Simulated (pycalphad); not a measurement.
All values are pycalphad results on the COST 507 light-alloy database (1999) (1 atm), not direct measurements. These are 1990s assessments: newer ones move some temperatures and phases. Amounts are mole fractions of atoms.

Problem. Give the equilibrium state of Sn-58.13Zn (wt.%) at 460 K.

Solution. 
```
T = 460.00 K, P = 101325 Pa, N = 1 mol of atoms
G = -21398 J/mol, H = 4357 J/mol, S = 55.99 J/(mol K)  (SER reference)
chemical potentials (J/mol): Sn -24612, Zn -20123
phase             fraction      x(Sn)      x(Zn)
HCP_ZN              0.7147   0.000373     0.9996
BCT_A5              0.2853     0.9945     0.0055
```

Problem. Give the equilibrium state of Sn-58.13Zn (wt.%) at 490 K.

Solution. HCP_ZN, fraction 0.660, with 99.89 Zn wt.%; LIQUID, fraction 0.340, with 9.9 Zn wt.%.

HCP_ZN is hcp (Zn); BCT_A5 is bct (Sn).
